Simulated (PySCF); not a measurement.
Gas-phase reaction: 4 (CH₃)₃N + 2 H → 4 (CH₃)₂NH + C₄H₁₀ (n-butane)

Energies from PySCF, thermal terms from the rigid-rotor harmonic-oscillator model, ideal gas at 1 bar. S°(298 K) at PBE0/def2-TZVP differs from the NASA 1993 table for C₄H₁₀ (n-butane) (-9 J/mol/K); whether the harmonic model or the table's entry is off was not settled. † marks an energy on the PBE0/def2-TZVP geometry and frequencies; other levels use their own. 6-31G* has spherical d functions here. Open shells (unrestricted): H (multiplicity 2); the rest are closed-shell singlets. B3LYP is the form with VWN-RPA correlation. The harmonic model lacks anharmonicity and excited electronic states, which grow with temperature; levels with a mode under 35 cm⁻¹ are left out. Internal rotation in (CH₃)₃N, (CH₃)₂NH, C₄H₁₀ (n-butane) is treated as a harmonic vibration of one conformer, which makes the entropy rough.

ΔH° and ΔS° at 298 K: B3LYP/6-31G* -507 kJ, 4 J/K; B3LYP/def2-TZVP† -545 kJ, 5 J/K; HF/def2-TZVP† -451 kJ, 5 J/K; PBE0/def2-SVP† -498 kJ, 5 J/K.

Task: With the heat capacities included, give log10 K (1 bar) at 1000, 1200, 1600, 1800, 2500 K from B3LYP/6-31G*, B3LYP/def2-TZVP†, HF/def2-TZVP†, PBE0/def2-SVP†.

Result: 
| T (K) | B3LYP/6-31G* | B3LYP/def2-TZVP† | HF/def2-TZVP† | PBE0/def2-SVP† |
|---|---|---|---|---|
| 1000 | 25.9 | 27.9 | 23.0 | 25.4 |
| 1200 | 21.2 | 23.0 | 18.9 | 20.9 |
| 1600 | 15.4 | 16.7 | 13.6 | 15.2 |
| 1800 | 13.4 | 14.6 | 11.9 | 13.2 |
| 2500 | 8.9 | 9.8 | 7.8 | 8.8 |
